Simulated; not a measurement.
Input (B3LYP-D3(BJ)/def2-TZVP):

Input for the program:
```yaml
crystal:
  periodic: [false, false, false]
  atoms:
    - {symbol: Li, position_ang: [-1.19907234, -0.85376946, 0.01581383]}
    - {symbol: Li, position_ang: [1.58418965, -0.95596872, -0.00583821]}
    - {symbol: Li, position_ang: [-0.38511731, 1.80973817, -0.00997563]}
basis:
  gaussian:
    orbitals: def2-TZVP
hamiltonian:
  xc: b3lyp
  dispersion: d3bj
magnetization: {spin_polarized: true, initial_magnetization: 1}
phonons: {temperatures: {t_min: 298.15, t_max: 298.15, t_step: 100}}
```

Output:

```
Functional definition: B3LYP
integrals: 0.01 GiB planned
492 factors; integrals over basis functions are off by at most 6.2e-5 eV
mean field: 0.11 GiB planned
mean field evaluation 1: about -612.8239 eV, gradient 3.4e0 eV
mean field evaluation 2: about -612.9597 eV, gradient 1.7e0 eV
mean field evaluation 4: about -613.0165 eV, gradient 1.0e-1 eV
mean field evaluation 8: about -613.0157 eV, gradient 1.4e-2 eV
mean field evaluation 16: about -613.0157 eV, gradient 3.1e-5 eV
mean field evaluation 32: about -612.1561 eV, gradient 1.4e-3 eV
mean field -613.01573548 eV, -22.5279127620 hartree, gradient 2.6e-6 eV, S^2 0.775850; 12 other end points of the search recorded, 0 dependent functions left out
the calculation of the forces begins
reference -613.01593324 eV, -22.5279200294 hartree; 5, 4 occupied and 37, 38 virtual orbitals, 492 factors
these checks for a lower state are left out or cut short: stability, starts, cluster_reference, orbital_swaps, neighbouring_geometries, increment
integrals: 0.01 GiB planned
492 factors; integrals over basis functions are off by at most 6.3e-5 eV
mean field: 0.11 GiB planned
mean field evaluation 64: about -613.0175 eV, gradient 1.7e-2 eV
mean field -613.01572804 eV, -22.5279124884 hartree, gradient 1.6e-6 eV, S^2 0.775861; 0 other end points of the search recorded, 0 dependent functions left out
the calculation of the forces begins
reference -613.01592578 eV, -22.5279197554 hartree; 5, 4 occupied and 37, 38 virtual orbitals, 492 factors
these checks for a lower state are left out or cut short: stability, starts, cluster_reference, orbital_swaps, neighbouring_geometries, increment
integrals: 0.01 GiB planned
492 factors; integrals over basis functions are off by at most 6.2e-5 eV
mean field: 0.11 GiB planned
mean field -613.01573900 eV, -22.5279128911 hartree, gradient 1.9e-6 eV, S^2 0.775840; 0 other end points of the search recorded, 0 dependent functions left out
the calculation of the forces begins
reference -613.01593677 eV, -22.5279201591 hartree; 5, 4 occupied and 37, 38 virtual orbitals, 492 factors
these checks for a lower state are left out or cut short: stability, starts, cluster_reference, orbital_swaps, neighbouring_geometries, increment
integrals: 0.01 GiB planned
492 factors; integrals over basis functions are off by at most 6.2e-5 eV
mean field: 0.11 GiB planned
mean field -613.01574303 eV, -22.5279130395 hartree, gradient 1.3e-6 eV, S^2 0.775832; 0 other end points of the search recorded, 0 dependent functions left out
the calculation of the forces begins
reference -613.01594081 eV, -22.5279203075 hartree; 5, 4 occupied and 37, 38 virtual orbitals, 492 factors
these checks for a lower state are left out or cut short: stability, starts, cluster_reference, orbital_swaps, neighbouring_geometries, increment
integrals: 0.01 GiB planned
492 factors; integrals over basis functions are off by at most 6.3e-5 eV
mean field: 0.11 GiB planned
mean field -613.01572255 eV, -22.5279122867 hartree, gradient 1.7e-6 eV, S^2 0.775869; 0 other end points of the search recorded, 0 dependent functions left out
the calculation of the forces begins
reference -613.01592029 eV, -22.5279195535 hartree; 5, 4 occupied and 37, 38 virtual orbitals, 492 factors
these checks for a lower state are left out or cut short: stability, starts, cluster_reference, orbital_swaps, neighbouring_geometries, increment
integrals: 0.01 GiB planned
492 factors; integrals over basis functions are off by at most 6.2e-5 eV
mean field: 0.11 GiB planned
mean field evaluation 96: about -613.0157 eV, gradient 1.6e-6 eV
mean field -613.01573953 eV, -22.5279129108 hartree, gradient 1.6e-6 eV, S^2 0.775843; 0 other end points of the search recorded, 0 dependent functions left out
the calculation of the forces begins
reference -613.01593729 eV, -22.5279201783 hartree; 5, 4 occupied and 37, 38 virtual orbitals, 492 factors
these checks for a lower state are left out or cut short: stability, starts, cluster_reference, orbital_swaps, neighbouring_geometries, increment
integrals: 0.01 GiB planned
492 factors; integrals over basis functions are off by at most 6.2e-5 eV
mean field: 0.11 GiB planned
mean field -613.01573076 eV, -22.5279125885 hartree, gradient 1.6e-6 eV, S^2 0.775858; 0 other end points of the search recorded, 0 dependent functions left out
the calculation of the forces begins
reference -613.01592852 eV, -22.5279198559 hartree; 5, 4 occupied and 37, 38 virtual orbitals, 492 factors
Total energy: -613.10693735 eV, -22.5312643689 hartree
Atom 0 at    -1.199072    -0.853769     0.015814 Å, force    -0.000519    -0.000370     0.000007 eV/Å
Atom 1 at     1.584190    -0.955969    -0.005838 Å, force     0.000144     0.000347    -0.000004 eV/Å
Atom 2 at    -0.385117     1.809738    -0.009976 Å, force     0.000375     0.000022    -0.000003 eV/Å
Dipole moment:     0.063127     0.044948    -0.000833 e Å
Vibrations: 150.40 190.11 319.36 cm⁻¹, zero-point energy 0.040907 eV
```

It need not be the lowest isomer of its formula.
